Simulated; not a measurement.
Input:

Input for the program:
```yaml
crystal:
  periodic: [false, false, false]
  atoms:
    - {symbol: Pb, position_ang: [0.00598624, -0.00793743, 0.79534056]}
    - {symbol: Br, position_ang: [1.21098420, -1.82920560, -0.95920018]}
    - {symbol: Br, position_ang: [-1.22500910, 1.84780187, -0.90416912]}
basis:
  gaussian:
    orbitals: def2-TZVPD
hamiltonian:
  xc: {name: wB97X}
total_charge: -1
magnetization: {spin_polarized: true, initial_magnetization: 1}
```

**Question.** Predict the final energy.

**Answer.** -5341.46909 Eh (wB97X/def2-TZVPD). The basis has 170 functions.
